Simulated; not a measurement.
Band structure of Ba2Hg (P1, 3 atoms in the cell).

```yaml
crystal:
  lattice:
    - [-2.11409, 2.11409, 7.68045]
    - [2.11409, -2.11409, 7.68045]
    - [2.11409, 2.11409, -7.68045]
  atoms:
    - { symbol: Ba, position: [0.36620, 0.37235, 0.99927] }
    - { symbol: Ba, position: [0.62732, 0.63338, 0.99977] }
    - { symbol: Hg, position: [0.00648, 0.99426, 0.00096] }
```

Method: PBEsol, PAW files made with PBE (plane waves).

Settings: basis.ecutwfc = 420 eV; kpoints.mp_grid.grid = 4 4 6; hamiltonian.xc = pbesol; hamiltonian.pseudopotentials = {kind: paw} (the program's default PAW files); scf.occupations.method = fermi_dirac; scf.occupations.width = 0.1 eV; kpoints.band_path.npoints = 8.

The starting cell comes from a database of computed structures (which also holds hypothetical and non-ambient phases and stackings), without a prior relaxation at this level. Its atoms were displaced at random from the sites of space group no. 139. Spin-orbit coupling is off.

Levels in eV from the Fermi level, bands 17 to 23:
```
point     17     18     19     20     21    22    23
-----  -----  -----  -----  -----  -----  ----  ----
Γ      -6.94  -5.49  -1.42  -0.67   0.53  0.92  1.31
X      -6.76  -4.06  -0.91  -0.82  -0.58  0.87  0.94
Y      -6.77  -4.08  -0.88  -0.79  -0.60  0.84  1.04
S      -6.85  -4.42  -1.32  -0.22   0.53  1.12  1.23
Z      -6.94  -5.33  -2.23   0.36   0.44  1.07  1.22
S1     -6.85  -4.42  -1.32  -0.22   0.53  1.12  1.23
N      -6.84  -4.40  -1.45  -0.06   0.56  1.07  1.25
P      -6.76  -4.06  -0.85  -0.77  -0.77  1.29  1.29
Y1     -6.77  -4.08  -0.88  -0.79  -0.60  0.84  1.04
```

Bands cross the Fermi level along this path, so the cell is metallic at this level.

Keys are those of the program.
